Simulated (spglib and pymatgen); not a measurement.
This cell was written in a non-standard basis with a shifted origin.

```yaml
crystal:
  lattice:
    - [-5.81615, -10.24316, -6.85608]
    - [-2.72448, -16.38401, 2.43984]
    - [-10.26539, -5.31922, -0.10196]
  atoms:
    - { symbol: Ge, position: [0.81638, 0.85404, 0.98199] }
    - { symbol: Ge, position: [0.05478, 0.11564, 0.22039] }
    - { symbol: Ge, position: [0.73088, 0.45414, 0.20849] }
    - { symbol: Ge, position: [0.91638, 0.05864, 0.88199] }
    - { symbol: Ge, position: [0.24028, 0.72014, 0.89389] }
    - { symbol: Ge, position: [0.14288, 0.31754, 0.79649] }
    - { symbol: Ge, position: [0.15478, 0.32024, 0.12039] }
    - { symbol: Ge, position: [0.82828, 0.85674, 0.30589] }
    - { symbol: Rb, position: [0.38718, 0.79954, 0.98959] }
    - { symbol: Rb, position: [0.04718, 0.63954, 0.64959] }
    - { symbol: Rb, position: [0.62928, 0.06194, 0.64389] }
    - { symbol: Rb, position: [0.34188, 0.11234, 0.45849] }
    - { symbol: Rb, position: [0.39288, 0.79834, 0.40749] }
    - { symbol: Rb, position: [0.92398, 0.53474, 0.45279] }
    - { symbol: Rb, position: [0.58398, 0.37474, 0.11279] }
    - { symbol: Rb, position: [0.57828, 0.37594, 0.69489] }
    - { symbol: Se, position: [0.89418, 0.23354, 0.75299] }
    - { symbol: Se, position: [0.07698, 0.94074, 0.34939] }
    - { symbol: Se, position: [0.19048, 0.13224, 0.25609] }
    - { symbol: Se, position: [0.12228, 0.70044, 0.18789] }
    - { symbol: Se, position: [0.69168, 0.83364, 0.27949] }
    - { symbol: Se, position: [0.44808, 0.59284, 0.32849] }
    - { symbol: Se, position: [0.75728, 0.26804, 0.34509] }
    - { symbol: Se, position: [0.17878, 0.13024, 0.92519] }
    - { symbol: Se, position: [0.21388, 0.90624, 0.75729] }
    - { symbol: Se, position: [0.28378, 0.34394, 0.14259] }
    - { symbol: Se, position: [0.27948, 0.34064, 0.82289] }
    - { symbol: Se, position: [0.79238, 0.04404, 0.17719] }
    - { symbol: Se, position: [0.52308, 0.58144, 0.77389] }
    - { symbol: Se, position: [0.68738, 0.83034, 0.95979] }
    - { symbol: Se, position: [0.26288, 0.34164, 0.51369] }
    - { symbol: Se, position: [0.84888, 0.47384, 0.91449] }
    - { symbol: Se, position: [0.85958, 0.47684, 0.24439] }
    - { symbol: Se, position: [0.70828, 0.83264, 0.58869] }
    - { symbol: Se, position: [0.11158, 0.69744, 0.85799] }
    - { symbol: Se, position: [0.78068, 0.04204, 0.84629] }
```

### Question
What is the symmetry of this crystal? Give space group, standard cell and sites.

### Answer
Monoclinic, point group 2/m, Pearson symbol mS72; the primitive cell holds 36 atoms. Sites, in one of the equivalent choices of origin:

Space group C2/c (No. 15); a = 16.3501 Å, b = 16.3526 Å, c = 9.4688 Å, α = γ = 90.00°, β = 104.05°

| atom | site | symmetry | x | y | z |
|---|---|---|---|---|---|
| Rb | 8f | 1 | 0.3430 | 0.1318 | 0.1185 |
| Rb | 8f | 1 | 0.1324 | 0.0800 | 0.6140 |
| Ge | 8f | 1 | 0.1023 | 0.3692 | 0.4023 |
| Ge | 8f | 1 | 0.0683 | 0.2013 | 0.1123 |
| Se | 8f | 1 | 0.1733 | 0.2836 | 0.2637 |
| Se | 8f | 1 | 0.0363 | 0.7172 | 0.0474 |
| Se | 8f | 1 | 0.2984 | 0.0552 | 0.4450 |
| Se | 8f | 1 | 0.3744 | 0.3801 | 0.0318 |
| Se | 4e | 2 | 0.0000 | 0.1133 | 0.2500 |
| Se | 4e | 2 | 0.0000 | 0.4549 | 0.2500 |

Structure: Materials Project mp-541880, relaxed with DFT. Analysis: spglib and pymatgen, 0.01 Å.
